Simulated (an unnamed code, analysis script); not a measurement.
## CoSi: energy and field at fixed moment, checked by hand

Runs at fixed total moment give both an energy and the field that holds the moment. Check by hand that one is the integral of the other for CoSi, and predict a withheld energy.

Program: the unnamed code. Level of theory: PBE, PAW set soft_2. Results are calculated unless marked as measured.

The database entry behind the starting cell differs from later determinations by our own check (0.1 to 0.3 % short, probably kX units), so it need not match the best structure at ambient conditions.

## (1) Starting point

Symmetry: P2_13, No. 198, cubic system. The conventional cell has a = 4.438 Å, b = 4.438 Å, c = 4.438 Å, α = 90.00°, β = 90.00°, γ = 90.00°. Nearest to Co lie 7 Si at 2.28 to 2.47 Å. Nearest to Si lie 7 Co at 2.28 to 2.47 Å. Farther neighbours are not listed.

The cell of this run holds 8 atoms, 4 of them with a starting moment; values «a cell» refer to the cell of the run in question.

## (2) One of the runs

input.yaml

```yaml
crystal:
  lattice:
    - [4.438, 0.0, 0.0]
    - [0.0, 4.438, 0.0]
    - [0.0, 0.0, 4.438]
  atoms:
    - { symbol: Co, position: [0.14, 0.14, 0.14], spin: 0.1666 }
    - { symbol: Co, position: [0.36, 0.86, 0.64], spin: 0.1668 }
    - { symbol: Co, position: [0.64, 0.36, 0.86], spin: 0.1668 }
    - { symbol: Co, position: [0.86, 0.64, 0.36], spin: 0.1668 }
    - { symbol: Si, position: [0.843, 0.843, 0.843] }
    - { symbol: Si, position: [0.657, 0.157, 0.343] }
    - { symbol: Si, position: [0.343, 0.657, 0.157] }
    - { symbol: Si, position: [0.157, 0.343, 0.657] }
magnetization:
  spin_polarized: true
  initial_magnetization: 0.667
  spin_locking: { lock_magnetization: hard }
kpoints:
  mp_grid: { grid: [9, 9, 9] }
hamiltonian:
  xc: pbe
scf:
  occupations: { method: fermi_dirac, width: 0.05 }
  max_iter: 120
  convergence: { dr2_threshold: 1.0e-08 }
basis:
  ecutwfc: 420.0
```

Run with:

```
$ dft run input.yaml --threads 1 --pin off --max-ram 2560MiB --backend cpu --events-out ev --progress --plain --runs-dir out
```

Numbers of over 12 decimals in the logs are rounded to 6 here.

Log:

```text
Engine: dft, aarch64-unknown-linux-gnu
Pseudopotentials: kind: paw
Pseudopotential: Co, paw, valence charge 17, recommended cutoff 420 eV (normal), Co.paw
Pseudopotential: Si, paw, valence charge 4, recommended cutoff 420 eV (normal), Si.paw
Functional definition: PBE
  parameter kappa = 0.804
  parameter beta = 0.066725
  exchange = pbe_x(kappa = kappa, mu = beta*pi^2/3)
[...]
E_nonlocal   = 1921.914522
  E_hartree    = 6185.408273
  E_xc         = -869.355109
  E_vxc        = -1025.127094  (∫ρ·V_xc dr)
  E_paw        = -8118.735559  (= ΣΔE_a)
  E_vpaw       = -1978.411020  (= ΣTr[D̂ρ^β])
  E_aug_tail   = 0.000384  (compensation charges beyond the density's cutoff)
  E_ewald      = -9929.152802
  E_smearing   = -0.037534  (= −TS)
  E_closure    = -0.000000  (closes the sum)
  Σ components = -23052.588800   (vs F -23052.588800, Δ=0.00e0)
[key lines of the parts left out:]
SCF converged after 15 iterations
Magnetization: 0.6670 μB (42.3335 up, 41.6665 down)
Free energy (F): -23052.588800 eV
Fermi energy:    16.775204 (↑ 16.978252, ↓ 16.572155) eV
```

The job ended after 2.6 min (1 thread of Arm Neoverse V2, shared host; peak memory 0.9 GiB).

## (3) The table

The runs differ in the fixed total moment M alone. Energies count from a run without spin. The field is B = (E_F↑ − E_F↓)/2μB.

| M (μB a cell) | E (meV a cell) | B (T) |
| --- | --- | --- |
| 0.667 | 86.60 | 3508 |
| 1.333 | 240.03 | 4273 |
| 2 | 413.55 | 4807 |
| 2.667 | 624.28 | 6187 |
| 3.333 | ? | 8749 |
| 4 | 1290.04 | 11704 |
| 4.667 | 1832.29 | 15334 |
| 5.333 | 2456.44 | 17099 |
| 6 | 3143.53 | 18434 |

Wanted: E at M = 3.333 μB.

## (4) The relation

Moving δN electrons from the down to the up channel costs (E_F↑ − E_F↓) δN and raises M by 2 μB δN, so dE/dM = (E_F↑ − E_F↓)/2μB = B, and one tesla is 0.05788 meV per μB. Between neighbours the trapezoid rule gives ΔE ≈ ½ (B₁ + B₂) ΔM × 0.05788:

| from M | to M | ΔE by the rule (meV) | ΔE of the runs (meV) |
| --- | --- | --- | --- |
| 0.667 | 1.333 | 149.97 | 153.42 |
| 1.333 | 2 | 175.27 | 173.52 |
| 2 | 2.667 | 212.22 | 210.73 |
| 2.667 | 3.333 | 287.89 | ? |
| 3.333 | 4 | 394.83 | ? |
| 4 | 4.667 | 521.95 | 542.25 |
| 4.667 | 5.333 | 625.15 | 624.15 |
| 5.333 | 6 | 685.94 | 687.09 |

So E(3.333) ≈ 624.28 + ½ × (6187 + 8749) × 0.666 × 0.05788 = 912.2 meV.

## (5) What came out

| Quantity | Value |
| --- | --- |
| predicted energy | 912 meV |
| computed energy | 914 meV |

**Reading.** The rule predicts 912.2 meV, and the run gave 914.1 meV; the trapezoid rule takes B as linear between the points. The field is positive throughout, so E rises with M over the whole range and no moment in it is held without a field. Only parallel starts were used; spin–orbit coupling and spin fluctuations are left out. Energies are free energies at a smearing of 0.05 eV, and with partly filled levels differences shift, at times strongly, as the smearing goes to zero.

[Logs and program files are shortened in this print: banners, set-up blocks, solver, clock and traceback lines can be left out without a mark of their own.]

[Logs are printed without paths, hosts, clocks, repeated set-up lines and the standing remarks that a program may print on its own settings, such as how far it seeks lower states.]

[Hosts, paths, dates, database ids (printed as entryN), source tags and the programs' standing remarks are cut or masked in the printed files.]
